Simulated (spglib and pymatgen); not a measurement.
# NbTe4Cl4O in P-1

Space group P-1 (No. 2); a = 8.142 Å, b = 12.492 Å, c = 12.943 Å, α = 81.25°, β = 82.18°, γ = 78.72°

| atom | site | symmetry | x | y | z |
|---|---|---|---|---|---|
| Nb | 2i | 1 | 0.4426 | 0.2407 | 0.7318 |
| Nb | 2i | 1 | 0.0557 | 0.7579 | 0.2736 |
| Te | 2i | 1 | 0.4353 | 0.4215 | 0.2799 |
| Te | 2i | 1 | 0.2426 | 0.1268 | 0.2413 |
| Te | 2i | 1 | 0.7488 | 0.3411 | 0.3584 |
| Te | 2i | 1 | 0.2228 | 0.2678 | 0.3842 |
| Te | 2i | 1 | 0.7691 | 0.1565 | 0.1234 |
| Te | 2i | 1 | 0.5176 | 0.3496 | 0.0845 |
| Te | 2i | 1 | 0.7246 | 0.1320 | 0.3442 |
| Te | 2i | 1 | 0.0667 | 0.2462 | 0.0826 |
| Cl | 2i | 1 | 0.1487 | 0.6417 | 0.1333 |
| Cl | 2i | 1 | 0.4305 | 0.1013 | 0.8791 |
| Cl | 2i | 1 | 0.0930 | 0.5958 | 0.3988 |
| Cl | 2i | 1 | 0.4872 | 0.1056 | 0.6115 |
| Cl | 2i | 1 | 0.3823 | 0.3872 | 0.5865 |
| Cl | 2i | 1 | 0.0399 | 0.8704 | 0.4102 |
| Cl | 2i | 1 | 0.6743 | 0.6205 | 0.1533 |
| Cl | 2i | 1 | 0.0823 | 0.9169 | 0.1414 |
| O | 2i | 1 | 0.1641 | 0.2322 | 0.7292 |
| O | 2i | 1 | 0.3411 | 0.7495 | 0.2702 |

Question: List all atoms of the conventional cell.

Answer: 40 atoms, in fractional coordinates:

```
atom       x       y       z
----  ------  ------  ------
Nb    0.4426  0.2407  0.7318
Nb    0.5574  0.7593  0.2682
Nb    0.0557  0.7579  0.2736
Nb    0.9443  0.2421  0.7264
Te    0.4353  0.4215  0.2799
Te    0.5647  0.5785  0.7201
Te    0.2426  0.1268  0.2413
Te    0.7574  0.8732  0.7587
Te    0.2512  0.6589  0.6416
Te    0.7488  0.3411  0.3584
Te    0.2228  0.2678  0.3842
Te    0.7772  0.7322  0.6158
Te    0.2309  0.8435  0.8766
Te    0.7691  0.1565  0.1234
Te    0.4824  0.6504  0.9155
Te    0.5176  0.3496  0.0845
Te    0.2754  0.8680  0.6558
Te    0.7246  0.1320  0.3442
Te    0.0667  0.2462  0.0826
Te    0.9333  0.7538  0.9174
Cl    0.1487  0.6417  0.1333
Cl    0.8513  0.3583  0.8667
Cl    0.4305  0.1013  0.8791
Cl    0.5695  0.8987  0.1209
Cl    0.0930  0.5958  0.3988
Cl    0.9070  0.4042  0.6012
Cl    0.4872  0.1056  0.6115
Cl    0.5128  0.8944  0.3885
Cl    0.3823  0.3872  0.5865
Cl    0.6177  0.6128  0.4135
Cl    0.0399  0.8704  0.4102
Cl    0.9601  0.1296  0.5898
Cl    0.3257  0.3795  0.8467
Cl    0.6743  0.6205  0.1533
Cl    0.0823  0.9169  0.1414
Cl    0.9177  0.0831  0.8586
O     0.1641  0.2322  0.7292
O     0.8359  0.7678  0.2708
O     0.3411  0.7495  0.2702
O     0.6589  0.2505  0.7298
```

The structure is the DFT-relaxed one (GGA, GGA+U or r2SCAN) of Materials Project entry mp-1204459. Analysis: spglib and pymatgen, 0.01 Å.
